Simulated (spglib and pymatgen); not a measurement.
PrGa$_{6}$: one structure

Space group P4/nbm, origin choice 1 (No. 125); a = 6.0206 Å, b = 6.0206 Å, c = 7.6444 Å, α = 90.00°, β = 90.00°, γ = 90.00°

| atom | site | symmetry | x | y | z |
|---|---|---|---|---|---|
| Pr | 2c | -42m | 0.0000 | 0.5000 | 0.0000 |
| Ga | 4g | 4.. | 0.0000 | 0.0000 | 0.1606 |
| Ga | 8m | ..m | 0.2099 | 0.2901 | 0.3448 |

### Question
List the strongest reflections for Cu Kα radiation (λ = 1.54184 Å).

### Answer
Simulated powder pattern, Cu Kα, λ = 1.54184 Å (kinematic, ideal powder, no thermal factors, no anomalous dispersion; the 30 strongest lines at most, above 1 %, up to 2θ = 90°):

```json
[
 {"2θ (°)": "11.58", "I/Imax (%)": "5.8", "hkl": "(001)"},
 {"2θ (°)": "23.93", "I/Imax (%)": "4.1", "hkl": "(111)"},
 {"2θ (°)": "31.45", "I/Imax (%)": "31", "hkl": "(112)"},
 {"2θ (°)": "31.95", "I/Imax (%)": "100", "hkl": "(201)"},
 {"2θ (°)": "35.22", "I/Imax (%)": "12", "hkl": "(003)"},
 {"2θ (°)": "35.34", "I/Imax (%)": "15", "hkl": "(211)"},
 {"2θ (°)": "38.05", "I/Imax (%)": "14", "hkl": "(202)"},
 {"2θ (°)": "41.00", "I/Imax (%)": "12", "hkl": "(212)"},
 {"2θ (°)": "41.29", "I/Imax (%)": "35", "hkl": "(113)"},
 {"2θ (°)": "42.47", "I/Imax (%)": "45", "hkl": "(220)"},
 {"2θ (°)": "44.17", "I/Imax (%)": "2.6", "hkl": "(221)"},
 {"2θ (°)": "46.70", "I/Imax (%)": "17", "hkl": "(203)"},
 {"2θ (°)": "49.33", "I/Imax (%)": "3.6", "hkl": "(311)"},
 {"2θ (°)": "52.49", "I/Imax (%)": "8.8", "hkl": "(114)"},
 {"2θ (°)": "53.79", "I/Imax (%)": "17", "hkl": "(312)"},
 {"2θ (°)": "56.32", "I/Imax (%)": "6.8", "hkl": "(223)"},
 {"2θ (°)": "57.09", "I/Imax (%)": "7.8", "hkl": "(204)"},
 {"2θ (°)": "60.72", "I/Imax (%)": "13", "hkl": "(313)"},
 {"2θ (°)": "61.62", "I/Imax (%)": "11", "hkl": "(400)"},
 {"2θ (°)": "65.03", "I/Imax (%)": "7.4", "hkl": "(411)"},
 {"2θ (°)": "68.83", "I/Imax (%)": "7.8", "hkl": "(412)"},
 {"2θ (°)": "68.88", "I/Imax (%)": "4.2", "hkl": "(205)"},
 {"2θ (°)": "69.72", "I/Imax (%)": "11", "hkl": "(314)"},
 {"2θ (°)": "70.88", "I/Imax (%)": "2.6", "hkl": "(215)"},
 {"2θ (°)": "71.11", "I/Imax (%)": "13", "hkl": "(421)"},
 {"2θ (°)": "74.47", "I/Imax (%)": "4.7", "hkl": "(006)"},
 {"2θ (°)": "76.90", "I/Imax (%)": "10", "hkl": "(333)"},
 {"2θ (°)": "83.28", "I/Imax (%)": "2.5", "hkl": "(414)"},
 {"2θ (°)": "86.21", "I/Imax (%)": "2.8", "hkl": "(512)"},
 {"2θ (°)": "89.69", "I/Imax (%)": "9.3", "hkl": "(226)"}
]
```

Coordinates from mp-1104070 of the Materials Project (computed, not measured). (spglib and pymatgen; tolerance 0.01 Å.)
